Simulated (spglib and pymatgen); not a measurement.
Data:

```yaml
crystal:
  lattice:
    - [5.90191, 0.00000, 0.00000]
    - [-2.95096, 5.11120, 0.00000]
    - [0.00000, 0.00000, 7.28604]
  atoms:
    - { symbol: Ba, position: [0.66667, 0.33333, 0.32296] }
    - { symbol: Ba, position: [0.33333, 0.66667, 0.67704] }
    - { symbol: Ba, position: [0.00000, 0.00000, 0.00000] }
    - { symbol: Ca, position: [0.00000, 0.00000, 0.50000] }
    - { symbol: Ru, position: [0.33333, 0.66667, 0.16581] }
    - { symbol: Ru, position: [0.66667, 0.33333, 0.83419] }
    - { symbol: O, position: [0.82161, 0.17839, 0.68646] }
    - { symbol: O, position: [0.17839, 0.82161, 0.31354] }
    - { symbol: O, position: [0.82161, 0.64322, 0.68646] }
    - { symbol: O, position: [0.17839, 0.35678, 0.31354] }
    - { symbol: O, position: [0.35678, 0.17839, 0.68646] }
    - { symbol: O, position: [0.64322, 0.82161, 0.31354] }
    - { symbol: O, position: [0.50000, 0.00000, 0.00000] }
    - { symbol: O, position: [0.00000, 0.50000, 0.00000] }
    - { symbol: O, position: [0.50000, 0.50000, 0.00000] }
```

Problem. What is the symmetry of this crystal? Give space group, standard cell and sites.

Solution. Trigonal, point group -3m, Pearson symbol hP15; the primitive cell holds 15 atoms. Sites, in one of the equivalent choices of origin:

Space group P-3m1 (No. 164); a = b = 5.902 Å, c = 7.286 Å, α = β = 90.00°, γ = 120.00°

```csv
atom,site,symmetry,x,y,z
Ba,2d,3m.,0.6667,0.3333,0.3230
Ba,1a,-3m.,0.0000,0.0000,0.0000
Ca,1b,-3m.,0.0000,0.0000,0.5000
Ru,2d,3m.,0.3333,0.6667,0.1658
O,6i,.m.,0.1784,0.3568,0.3135
O,3e,.2/m.,0.0000,0.5000,0.0000
```

Structure: Materials Project mp-12832, relaxed with DFT. Analysis: spglib and pymatgen, 0.01 Å.
